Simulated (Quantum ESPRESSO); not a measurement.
# Quadrupole interaction in Cs$_{2}$NaInH$_{6}$

```xyz
10
Lattice="0.0000 4.4277 4.4277 4.4277 0.0000 4.4277 4.4277 4.4277 0.0000" Properties=species:S:1:pos:R:3 pbc="T T T"
Cs     2.2138     2.2138     2.2138
Cs     6.6415     6.6415     6.6415
Na     4.4277     4.4277     4.4277
In     0.0000     0.0000     0.0000
H      6.8804     4.4277     4.4277
H      1.9749     4.4277     4.4277
H      4.4277     6.8804     4.4277
H      4.4277     1.9749     4.4277
H      4.4277     4.4277     6.8804
H      4.4277     4.4277     1.9749
```
The geometry is a computed Materials Project entry, not a measured one. It is Cs2NaInH6 in Fm-3m; whether this form has been observed was not checked. Stability against distortions was not tested.

Convention: |Vzz| is the largest principal value, η_Q = (Vxx − Vyy)/Vzz, |C_Q| = |eQVzz/h|. Cores are frozen. Against all-electron runs on small test molecules, this scheme's |Vzz| missed by −3 to +1 % on H.

Quadrupole moments taken as inputs (sizes, barn, from the tables of PySCF and pymatgen): ¹³³Cs 0.00343, ²³Na 0.104, ¹¹⁵In 0.77, ²H 0.00286.

**Question.** What do the calculations give at each independent site (field gradients by the PAW reconstruction of the field gradient on a scalar-relativistic PBE ground state (a modified build of Quantum ESPRESSO, JTH datasets), 30 Ha, k-mesh 5×5×5 through Γ)?

**Answer.** 
```csv
site,site symmetry,Vzz (a.u.),η_Q,∣C_Q∣ (MHz)
"Cs (atoms 1, 2)",-43m,0,–,0 (¹³³Cs)
Na (atom 3),m-3m,0,–,0 (²³Na)
In (atom 4),m-3m,0,–,0 (¹¹⁵In)
"H (atoms 5, 6, 7, 8, 9, 10)",4mm,0.041,0.00,0.027 (²H)
```
